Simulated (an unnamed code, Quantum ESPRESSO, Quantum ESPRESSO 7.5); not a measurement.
# Ta2NOF MXene, 1 layer: response to a perpendicular field

Aim: how Ta2NOF MXene, 1 layer screens a field along its normal, and what the field does to its bands.

Method: plane-wave DFT, PBEsol, GBRV ultrasoft pseudopotentials (geometry and cross-check by the unnamed code with PAW datasets; geometry under PBE), in Quantum ESPRESSO 7.5.

## Step 1: The structure

The cell holds 5 atoms: 1 F, 2 Ta, 1 N and 1 O. Its edges and angles: a = 3.155 Å, b = 3.155 Å, c = 21.751 Å, α = 90.0°, β = 90.0°, γ = 120.0°. It derives from Ta2NOF. Vacuum lies along c.

## Step 2: Relaxation with the unnamed code

The geometry comes first, from a plane-wave PAW code, so that the later runs on this slab share one structure.

File input.yaml:

```yaml
crystal:
  lattice:
    - [3.15458, 0.0, 0.0]
    - [-1.57729, 2.7319464183, 0.0]
    - [0.0, 0.0, 21.7509642334]
  atoms:
    - { symbol: F, position: [0.3333333333, 0.6666666667, 0.3907872731] }
    - { symbol: Ta, position: [0.6666666667, 0.3333333333, 0.4388498147] }
    - { symbol: "N", position: [0.0, 0.0, 0.4960754719] }
    - { symbol: Ta, position: [0.3333333333, 0.6666666667, 0.5533011291] }
    - { symbol: O, position: [0.6666666667, 0.3333333333, 0.6092127269] }
kpoints:
  mp_grid: { grid: [12, 12, 1] }
hamiltonian:
  xc: pbe
scf:
  occupations: { method: fermi_dirac, width: 0.05 }
  convergence: { dr2_threshold: 1.0e-08 }
efield:
  axis: 3
  dipole_correction: true
  ramp_position: 0.97
  ramp_width: 0.04
relax:
  f_tol: 0.01
  cell: { fix: [c, alpha, beta] }
output:
  write_potential: true
  write_density: true
  volumetric_format: npy
```

Run with:

```bash
dft run input.yaml --threads 4 --pin off --max-ram 8192MiB --backend cpu --events-out ev --progress --plain --runs-dir out
```

Numbers of over 12 decimals in the logs are rounded to 6 here.

Output:

```text
Warning: relax.cell: scf.convergence.dr2_threshold = 1e-8 eV is looser than the 5e-10 eV advised for a relaxation that steers and ends on the stress (1e-10 eV for each atom of the cell: 5). What an SCF threshold leaves in a stress goes as its square root, and in the free energy as the threshold itself, and one threshold admits the most on a small cell: [figures from the program's tests cut] Set scf.convergence.dr2_threshold to 5e-10 eV or tighter. The threshold is an SCF's pass mark: one that does not reach it within its budget of iterations ends unconverged, or closes short of it on a stop that the run arms, and scf.convergence.dr2_threshold's page says what that costs each kind of run
Engine: dft, aarch64-unknown-linux-gnu
Pseudopotentials: kind: paw
Pseudopotential: F, paw, valence charge 7, recommended cutoff 420 eV (normal), F.paw
Pseudopotential: Ta, paw, valence charge 13, recommended cutoff 420 eV (normal), Ta.paw
Pseudopotential: N, paw, valence charge 5, recommended cutoff 420 eV (normal), N.paw
Pseudopotential: O, paw, valence charge 6, recommended cutoff 420 eV (normal), O.paw
Functional definition: PBE
  parameter kappa = 0.804
  parameter beta = 0.066725
  exchange = pbe_x(kappa = kappa, mu = beta*pi^2/3)
  correlation = pbe_c(beta = beta)
Crystal: 5 atoms, lattice volume = 187.453 Å³
Basis set: ecut = 420 eV, 3613 PW (Γ), exchange–correlation on 48×48×300 points (8 copies of the dense FFT grid, shifted against one another)
Bands: 27, of which v1, the nominal top of the filled ones, is band 22 counted from 1 (21 counted from 0)
Symmetry: 6 space group operations
Space group: P3m1 (ITA 156), of the structure as read, at distance tolerance 5.7e-5 Å
k-points: 19 of 144 (time reversal used)
Non-local potential: F, projectors of the file, l = 0: 2, l = 1: 2, l = 2: 1
Non-local potential: Ta, projectors of the file, l = 0: 3, l = 1: 2, l = 2: 2, l = 3: 1
Non-local potential: N, projectors of the file, l = 0: 2, l = 1: 2, l = 2: 1
Non-local potential: O, projectors of the file, l = 0: 2, l = 1: 2, l = 2: 1
PAW form: soft (Blöchl's): semilocal exchange-correlation on the pseudo side does not see the compensation charge
PAW one-centre angular grid: F, 110 points (default); XC on 64 Gauss nodes
PAW one-centre angular grid: Ta, 590 points (default); XC on 64 Gauss nodes
PAW one-centre angular grid: N, 110 points (default); XC on 64 Gauss nodes
PAW one-centre angular grid: O, 110 points (default); XC on 64 Gauss nodes
Initial density: superposition of atomic densities (neutral atoms: chi_scale 0, normalization atom), corrected by the library's trained network
Initial wavefunctions: pseudopotential atomic-orbital guess
Functional: x = pbe(κ = 0.804, μ = 0.219515), c = pbe(β = 0.066725)
SCF iter   1: F=—  HF=-21626.131636 eV  |F-HF|=—  |Δ(HF+E_count)|=         —  Δρ=7.32e-3  dr2=6.33e-1  ethr=1.77e-3  p=-0.166 e·Å  D=-1.60e-1 V/Å  ΔV_dip=3.48 eV  dr2_dipole=9.95e-2  V_vac-E_F(+/−)=6.02/2.54 eV  ⟨swp⟩=8.7  Hψ=2954  notcnv=0
efield: sawtooth ramp at fractional position 0.9700 (set: `efield.ramp_position`, or a place that a band, a saddle search or an elastic batch's reference lends), width 0.0400; the density the first Hamiltonian is built on has a dipole p = -0.166 e·Å; the dipole correction subtracts the counter field D = -1.60e-1 V/Å, which shifts the + side's vacuum level by +3.48 eV against the − side's; the planar-averaged density in the ramp window peaks in size at 3.2e-5 e/Å³
preconditioner: auto → LDOS  [metal: Δε(μ)=0.105 eV  Ē_g=9.656 eV  σ=0.050 eV  W_gap=0.47  n_scr=14 (ndim 8)  ℏωp=13.8 eV  f_vac=0.665  D(μ)=2.50/eV (n_scr^D=10)  β→1.0]
SCF iter   2: F=—  HF=-21626.103833 eV  |F-HF|=—  |Δ(HF+E_count)|=   2.78e-2  Δρ=5.28e-3  dr2=2.17e-1  ethr=1.44e-3  p=-0.135 e·Å  D=-1.30e-1 V/Å  ΔV_dip=2.83 eV  dr2_dipole=5.14e-2  V_vac-E_F(+/−)=5.38/2.54 eV  ⟨swp⟩=2.6  Hψ=794  notcnv=0
SCF iter   3: F=—  HF=-21626.091410 eV  |F-HF|=—  |Δ(HF+E_count)|=   1.24e-2  Δρ=5.78e-4  dr2=1.47e-3  ethr=4.92e-4  p=-0.148 e·Å  D=-1.43e-1 V/Å  ΔV_dip=3.11 eV  dr2_dipole=1.78e-4  V_vac-E_F(+/−)=5.62/2.51 eV  ⟨swp⟩=2.1  Hψ=651  notcnv=0
SCF iter   4: F=—  HF=-21626.092372 eV  |F-HF|=—  |Δ(HF+E_count)|=   9.62e-4  Δρ=3.97e-4  dr2=7.43e-4  ethr=3.35e-6  p=-0.153 e·Å  D=-1.48e-1 V/Å  ΔV_dip=3.21 eV  dr2_dipole=8.67e-6  V_vac-E_F(+/−)=5.65/2.44 eV  ⟨swp⟩=3.4  Hψ=1346  notcnv=0
SCF iter   5: F=—  HF=-21626.092321 eV  |F-HF|=—  |Δ(HF+E_count)|=   5.18e-5  Δρ=2.79e-4  dr2=2.15e-4  ethr=1.69e-6  p=-0.154 e·Å  D=-1.48e-1 V/Å  ΔV_dip=3.23 eV  dr2_dipole=3.84e-5  V_vac-E_F(+/−)=5.63/2.40 eV  ⟨swp⟩=2.0  Hψ=847  notcnv=0
SCF iter   6: F=—  HF=-21626.092283 eV  |F-HF|=—  |Δ(HF+E_count)|=   3.71e-5  Δρ=7.12e-5  dr2=2.16e-5  ethr=4.88e-7  p=-0.155 e·Å  D=-1.50e-1 V/Å  ΔV_dip=3.25 eV  dr2_dipole=1.01e-5  V_vac-E_F(+/−)=5.63/2.38 eV  ⟨swp⟩=2.2  Hψ=767  notcnv=0
SCF iter   7: F=—  HF=-21626.092299 eV  |F-HF|=—  |Δ(HF+E_count)|=   1.56e-5  Δρ=5.54e-5  dr2=4.64e-6  ethr=4.92e-8  p=-0.156 e·Å  D=-1.51e-1 V/Å  ΔV_dip=3.27 eV  dr2_dipole=1.28e-7  V_vac-E_F(+/−)=5.64/2.36 eV  ⟨swp⟩=2.5  Hψ=984  notcnv=0
SCF iter   8: F=—  HF=-21626.092193 eV  |F-HF|=—  |Δ(HF+E_count)|=   1.06e-4  Δρ=1.10e-5  dr2=3.95e-7  ethr=1.05e-8  p=-0.156 e·Å  D=-1.51e-1 V/Å  ΔV_dip=3.28 eV  dr2_dipole=3.51e-8  V_vac-E_F(+/−)=5.64/2.36 eV  ⟨swp⟩=2.8  Hψ=808  notcnv=0
SCF iter   9: F=—  HF=-21626.092193 eV  |F-HF|=—  |Δ(HF+E_count)|=   1.10e-7  Δρ=2.98e-6  dr2=6.10e-8  ethr=8.98e-10  p=-0.156 e·Å  D=-1.51e-1 V/Å  ΔV_dip=3.28 eV  dr2_dipole=4.75e-9  V_vac-E_F(+/−)=5.64/2.36 eV  ⟨swp⟩=2.2  Hψ=782  notcnv=0
SCF iter  10: F=-21626.092193 eV  HF=-21626.092193 eV  |F-HF|=2.84e-9  |Δ(HF+E_count)|=   4.14e-8  Δρ=1.09e-6  dr2=7.68e-9  ethr=2.27e-11  p=-0.156 e·Å  D=-1.51e-1 V/Å  ΔV_dip=3.28 eV  dr2_dipole=8.56e-10  V_vac-E_F(+/−)=5.64/2.36 eV  ⟨swp⟩=11.5  Hψ=4229  notcnv=0
SCF 1 converged in 10 iterations: F = -21626.092193 eV  dr2 = 7.68e-9
  greatest PAW one-centre occupation: 0.999 electrons in one spin orbital (limit 2), on the Ta atom at site 3 (counted from 0), in its partial waves of l = 0
relax step   1: F+E_penalty+E_count = -21626.09219327 eV  Δ(F+E_penalty+E_count) = +0.000e0 eV  max|allowed force component| = 6.608e0 eV/Å  Δτ_max = 0.0000 Å  P = -1.018 GPa  Ω = 187.453 Å³  fix = [c, alpha, beta]  reactions: c -4.437 GPa  (10 SCF iters, accepted)
Crystal: 5 atoms, lattice volume = 187.872 Å³
Initial density: handed on by an earlier stage of this run
Initial wavefunctions: those handed on with the density
[...]
SCF 3 converged in 9 iterations: F = -21627.457051 eV  dr2 = 1.90e-9
relax step   3: F+E_penalty+E_count = -21627.45705130 eV  Δ(F+E_penalty+E_count) = -1.197e-1 eV  max|allowed force component| = 4.764e-1 eV/Å  Δτ_max = 0.0823 Å  P = +0.837 GPa  Ω = 187.301 Å³  energy of the carried Pulay correction = +1.813e-4 eV  fix = [c, alpha, beta]  reactions: c +0.787 GPa  (9 SCF iters, accepted)
[...]
relax step   4: F+E_penalty+E_count = -21627.46261914 eV  Δ(F+E_penalty+E_count) = -5.568e-3 eV  max|allowed force component| = 1.884e-1 eV/Å  Δτ_max = 0.0149 Å  P = -0.275 GPa  Ω = 188.990 Å³  energy of the carried Pulay correction = -1.828e-3 eV  fix = [c, alpha, beta]  reactions: c -0.316 GPa  (7 SCF iters, accepted)
[...]
relax step   5: F+E_penalty+E_count = -21627.46411859 eV  Δ(F+E_penalty+E_count) = -1.499e-3 eV  max|allowed force component| = 7.186e-2 eV/Å  Δτ_max = 0.0058 Å  P = -0.042 GPa  Ω = 188.788 Å³  energy of the carried Pulay correction = -1.589e-3 eV  fix = [c, alpha, beta]  reactions: c -0.031 GPa  (7 SCF iters, accepted)
[...]
relax step   6: F+E_penalty+E_count = -21627.46432253 eV  Δ(F+E_penalty+E_count) = -2.039e-4 eV  max|allowed force component| = 1.602e-2 eV/Å  Δτ_max = 0.0037 Å  P = +0.001 GPa  Ω = 188.785 Å³  energy of the carried Pulay correction = -1.586e-3 eV  fix = [c, alpha, beta]  reactions: c +0.011 GPa  (6 SCF iters, accepted)
[...]
relax step   7: F+E_penalty+E_count = -21627.46441699 eV  Δ(F+E_penalty+E_count) = -9.446e-5 eV  max|allowed force component| = 2.538e-3 eV/Å  Δτ_max = 0.0017 Å  P = -0.003 GPa  Ω = 188.721 Å³  energy of the carried Pulay correction = -1.510e-3 eV  fix = [c, alpha, beta]  reactions: c -0.019 GPa  (6 SCF iters, accepted)
Initial wavefunctions: pseudopotential atomic-orbital guess (no wavefunctions were taken with the density)
iter 1 solved again at ethr=1.85e-7 eV; its pass at ethr=3.10e-3 eV (dr2=8.15e-5 eV) is discarded
SCF iter   1: F=—  HF=-21627.465506 eV  |F-HF|=—  |Δ(HF+E_count)|=         —  Δρ=5.93e-5  dr2=4.29e-7  ethr=1.85e-7  p=-0.050 e·Å  D=-4.82e-2 V/Å  ΔV_dip=1.05 eV  dr2_dipole=2.00e-10  V_vac-E_F(+/−)=5.03/3.98 eV  ⟨swp⟩=5.1  Hψ=4762  notcnv=0
efield: sawtooth ramp at fractional position 0.9700 (set: `efield.ramp_position`, or a place that a band, a saddle search or an elastic batch's reference lends), width 0.0400; the density the first Hamiltonian is built on has a dipole p = -0.050 e·Å; the dipole correction subtracts the counter field D = -4.82e-2 V/Å, which shifts the + side's vacuum level by +1.05 eV against the − side's; the planar-averaged density in the ramp window peaks in size at 2.3e-6 e/Å³
SCF iter   2: F=—  HF=-21627.465951 eV  |F-HF|=—  |Δ(HF+E_count)|=   4.45e-4  Δρ=1.93e-5  dr2=4.80e-7  ethr=9.74e-10  p=-0.050 e·Å  D=-4.82e-2 V/Å  ΔV_dip=1.05 eV  dr2_dipole=1.03e-8  V_vac-E_F(+/−)=5.03/3.98 eV  ⟨swp⟩=3.4  Hψ=1177  notcnv=0
SCF iter   3: F=—  HF=-21627.465942 eV  |F-HF|=—  |Δ(HF+E_count)|=   9.77e-6  Δρ=9.49e-6  dr2=2.10e-7  ethr=9.74e-10  p=-0.050 e·Å  D=-4.82e-2 V/Å  ΔV_dip=1.05 eV  dr2_dipole=2.39e-8  V_vac-E_F(+/−)=5.03/3.98 eV  ⟨swp⟩=2.5  Hψ=797  notcnv=0
SCF iter   4: F=-21627.465951 eV  HF=-21627.465950 eV  |F-HF|=1.80e-6  |Δ(HF+E_count)|=   7.90e-6  Δρ=2.87e-6  dr2=9.92e-9  ethr=2.27e-11  p=-0.050 e·Å  D=-4.82e-2 V/Å  ΔV_dip=1.05 eV  dr2_dipole=8.44e-13  V_vac-E_F(+/−)=5.03/3.98 eV  ⟨swp⟩=13.2  Hψ=4797  notcnv=0
SCF 8 converged in 4 iterations: F = -21627.465951 eV  dr2 = 9.92e-9
relax step   8: F+E_penalty+E_count = -21627.46595138 eV  Δ(F+E_penalty+E_count) = -1.534e-3 eV  max|allowed force component| = 2.455e-3 eV/Å  Δτ_max = 0.0000 Å  P = +0.015 GPa  Ω = 188.721 Å³  fix = [c, alpha, beta]  reactions: c -0.006 GPa  stress off target by 2.56e-2 GPa on what of the cell is left free  SCF on the basis re-selected at this cell (its energy is not comparable with the rows above)  (4 SCF iters)
basis re-selected at this cell: Δ(F+E_penalty+E_count) = -1.534e-3 eV, ΔP = +0.018 GPa vs the last step (what re-selecting the basis moved, of the pressure what is left beyond the Pulay correction that the steps carried, after the strain that the cell walked since its last selection, with what the two solves' SCF thresholds leave and, on support functions, any second-order correction that the steps lacked; it is no m [...]
WARN: The output density's exchange-correlation potential varies sharply where the density is thin. Do not read a vacuum level from v_tot or v_xc, or from such a field of the output density. On a cell that repeats whose density bears no net charge and no dipole along the vacuum's axis use v_es (v_loc + v_h of the components); under efield.dipole_correction with no amplitude use v_es + v_field, which holds any externa [...]
SCF converged after 4 iterations
Free energy (F): -21627.465951 eV
Harris-Foulkes:  -21627.465950 eV  (|F-HF|=1.80e-6)
Internal energy: -21627.455884 eV  (E = F + TS)
E sigma→0 (E₀):  -21627.460917 eV
Entropy (-TS):   -0.010068 eV (-2.014 meV/atom)
Fermi energy:    1.886360 eV
Dipole field:    D = -0.048199 V/Å  (p = -0.050268 e·Å, saw-weighted, corrected)
Work function:   Φ+ = 5.0295 eV   Φ− = 3.9811 eV
Levels:          The Fermi level and band energies are counted from a zero that moves with the ramp; work functions are not
--- Per-component energies (eV) ---
  E_band       = -883.342963
  E_kinetic    = 1249.522564
  E_local      = -42423.850376  (includes V_loc(G=0)·N_el)
  E_nonlocal   = 196.305141
  E_hartree    = 20562.228542
  E_xc         = -651.729982
  E_vxc        = -682.504436  (∫ρ·V_xc dr)
  E_paw        = -17279.622496  (= ΣΔE_a)
  E_vpaw       = -347.569413  (= ΣTr[D̂ρ^β])
  E_aug_tail   = 0.004972  (compensation charges beyond the density's cutoff)
  E_efield     = 0.001211  (sawtooth field / dipole correction)
  E_vefield    = 0.298338  (∫n·V_field dr)
  E_ewald      = 16719.684539
  E_smearing   = -0.010068  (= −TS)
  E_closure    = -0.000000  (closes the sum)
  Σ components = -21627.465951   (vs F -21627.465951, Δ=0.00e0)
--- Forces (eV/Å), atoms counted from 1 ---
  atom   1  F      0.00000000     0.00000000     0.00076883
  atom   2  Ta    -0.00000000     0.00000000    -0.00021002
  atom   3  N      0.00000000    -0.00000000     0.00091935
  atom   4  Ta     0.00000000     0.00000000     0.00099842
  atom   5  O     -0.00000000     0.00000000    -0.00244903
  max |Σ_I F_I| component: 2.76e-5 eV/Å
--- Stress (GPa, compression-positive) ---
        0.025565       0.000000      -0.000000
        0.000000       0.025565       0.000000
       -0.000000       0.000000      -0.005652
  P = ⅓ Tr σ = 0.0152 GPa (0.152 kbar)
--- Band table (eV; the first three rows and the last of 19) ---
  k-point 0: bands = [... 18 lower, -3.0711, -2.9843, 0.3583, 0.3583, 1.3839, 2.8589, 3.0395, 3.4642, ... 1 higher]
  k-point 1: bands = [... 18 lower, -3.1403, -2.7841, 0.1936, 0.5033, 1.4496, 2.9008, 3.0986, 3.6101, ... 1 higher]
  k-point 2: bands = [... 18 lower, -3.2764, -2.6757, -0.1563, 0.9231, 1.4388, 2.9882, 3.4733, 3.9035, ... 1 higher]
  k-point 18: bands = [... 18 lower, -3.2990, -3.0774, 0.8629, 1.1904, 1.5869, 3.7605, 4.0174, 4.7950, ... 1 higher]
--- Relaxed structure (7 steps of the walk, 7 accepted, 1 SCFs on fresh bases) ---
  F+E_penalty+E_count = -21627.46595138 eV   max|allowed force component| = 2.455e-3 eV/Å   (the final SCF, on the basis selected at the relaxed cell)
  cell:  # Å, volume = 188.7211 Å³
    - [3.165233, 0, 0]
    - [-1.582616, 2.741172, 0]
    - [0, 0, 21.7509642334]
  atoms:
    - { symbol: F, position: [0.333333, 0.666667, 0.384575] }
    - { symbol: Ta, position: [0.666667, 0.333333, 0.450022] }
    - { symbol: N, position: [9.46317670309654e-19, 0, 0.497930] }
    - { symbol: Ta, position: [0.333333, 0.666667, 0.553729] }
    - { symbol: O, position: [0.666667, 0.333333, 0.601970] }
```

Elapsed: 21 s, on 4 threads of Arm Neoverse V2, shared host; peak memory 0.51 GiB; 77 s of CPU time.

Relaxation path:

| step | energy less that of the first step (eV) | largest force component (eV/Å) | pressure (GPa) | volume (Å³) |
| --- | --- | --- | --- | --- |
| 1 | 0.0000 | 6.6075 | -1.02 | 187.45 |
| 2 | -1.2451 | 1.8813 | 0.44 | 187.87 |
| 3 | -1.3649 | 0.4764 | 0.84 | 187.30 |
| 4 | -1.3704 | 0.1884 | -0.28 | 188.99 |
| 5 | -1.3719 | 0.0719 | -0.04 | 188.79 |
| 6 | -1.3721 | 0.0160 | 0.00 | 188.79 |
| 7 | -1.3722 | 0.0025 | 0.00 | 188.72 |
| 8* | -1.3738 | 0.0025 | 0.02 | 188.72 |

Relaxation steps marked * repeat the geometry before them on a plane-wave basis chosen anew for their cell, so energy and pressure can jump there.

| cell as run | before | after | change |
| --- | --- | --- | --- |
| a (Å) | 3.155 | 3.165 | +0.3 % |
| b (Å) | 3.155 | 3.165 | +0.3 % |

The atoms that moved most (Å, along periodic axes as changes of fractional coordinates times the final cell, across vacuum about the mean position):

| atom | dx | dy | dz | length |
| --- | --- | --- | --- | --- |
| Ta2 | 0.000 | 0.000 | 0.243 | 0.243 |
| O5 | 0.000 | 0.000 | -0.158 | 0.158 |
| F1 | 0.000 | 0.000 | -0.135 | 0.135 |
| N3 | 0.000 | 0.000 | 0.040 | 0.040 |
| Ta4 | 0.000 | 0.000 | 0.009 | 0.009 |

Final coordinates:

```xyz
5
Lattice="3.1652 0.0000 0.0000 -1.5826 2.7412 0.0000 0.0000 0.0000 21.7510" Properties=species:S:1:pos:R:3
F     0.0000    1.8274    8.3649
Ta    1.5826    0.9137    9.7884
N     0.0000    0.0000   10.8305
Ta    0.0000    1.8274   12.0441
O     1.5826    0.9137   13.0934
```

Read from the output:

- free energy: -21627.4660 eV
- energy at zero smearing: -21627.4609 eV
- smearing term TS: 0.01007 eV
- Fermi energy: 1.886 eV
- symmetry operations: 6
- work function of the upper face: 5.030 eV
- work function of the lower face: 3.981 eV
- dipole along the normal: -0.05027 e·Å

[end of part 1 of 6]

[Logs are printed without paths, hosts, clocks, repeated set-up lines and the standing remarks that a program may print on its own settings, such as how far it seeks lower states.]

[Hosts, paths, dates, database ids (printed as entryN), source tags and the programs' standing remarks are cut or masked in the printed files.]

[Maps of the electrostatic potential energy from the unnamed code leave out the sawtooth potential of an applied field or a dipole correction, so their vacuum need not be flat; planar profiles and work functions include it.]
